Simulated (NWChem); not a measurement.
Molecule: CH₅F₃Si₂; SMILES F[Si](F)(F)C[SiH3]

```xyz
11

Si     0.0477     2.3333     0.0004
C     -1.0017     0.7476     0.0168
Si    -0.0240    -0.8155    -0.0014
F      0.3186    -1.2818    -1.4901
F     -0.7950    -2.0233     0.7068
F      1.3673    -0.6410     0.7682
H      0.7224     2.5079     1.3108
H      1.0764     2.2575    -1.0690
H     -0.8269     3.5085    -0.2560
H     -1.6352     0.7596     0.9128
H     -1.6751     0.7472    -0.8496
```
Atoms are numbered in this order, from 1.

Program: NWChem. The geometry was optimised at B3LYP/6-31G* (spherical d). Total energies compare along this basis series because the functional is fixed.

```tsv
level	basis functions	energy (Ha)	highest occupied level (eV)	orbital gap (eV)	dipole (D)
PBE0/3-21G	72	-914.3200	-9.69	10.45	2.75
PBE0/pcseg-1	117	-919.1528	-9.76	9.92	2.66
PBE0/aug-pcseg-1	191	-919.1754	-9.70	___	2.46
PBE0/pcseg-2	258	-919.4505	-9.68	9.56	2.51
PBE0/def2-TZVPP	278	-919.4461	-9.65	9.77	2.42
```

**Question.** Complete the blanks.

**Answer.** 
- PBE0/aug-pcseg-1, orbital gap (eV): 9.22
